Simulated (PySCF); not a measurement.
Gas-phase reaction: BCl₃.NH₃ + B₂H₆ + 2 N₂ ⇌ B₃N₃Cl₃H₃ + 2 NH₃

Method: PySCF energies (xtb for GFN2) plus ideal-gas RRHO corrections (1 bar). † marks an energy on the PBE0/def2-TZVP geometry and frequencies; other levels use their own. MP2 and CCSD(T) freeze the core. 6-31G* has spherical d functions here. All species are closed-shell singlets. B3LYP is the form with VWN-RPA correlation. Adducts (BCl₃.NH₃) have no counterpoise correction, and HF, PBE, BLYP, B3LYP and PBE0 lack dispersion. BCl₃.NH₃: computed as isolated molecules; such fragments, hydroxides, amides, oligomers or adducts are transient or little studied in the gas. MP2 isn't extrapolated to the basis-set limit. CCSD(T) isn't extrapolated to the basis-set limit.

```json
[
 {"level": "B3LYP/6-31G*", "ΔH°(298 K), kJ": "…"},
 {"level": "BLYP/def2-TZVP†", "ΔH°(298 K), kJ": "…"},
 {"level": "CCSD(T)/def2-SVP†", "ΔH°(298 K), kJ": "-530"},
 {"level": "GFN2-xTB", "ΔH°(298 K), kJ": "…"},
 {"level": "HF/def2-TZVP†", "ΔH°(298 K), kJ": "-547"},
 {"level": "M06-2X/def2-TZVP†", "ΔH°(298 K), kJ": "-592"},
 {"level": "MP2/def2-TZVPP†", "ΔH°(298 K), kJ": "-568"},
 {"level": "r2SCAN/def2-TZVP†", "ΔH°(298 K), kJ": "…"}
]
```

Q: Fill in the missing entries.

A: 
- B3LYP/6-31G*, ΔH°(298 K), kJ: -550
- BLYP/def2-TZVP†, ΔH°(298 K), kJ: -541
- GFN2-xTB, ΔH°(298 K), kJ: -872
- r2SCAN/def2-TZVP†, ΔH°(298 K), kJ: -612
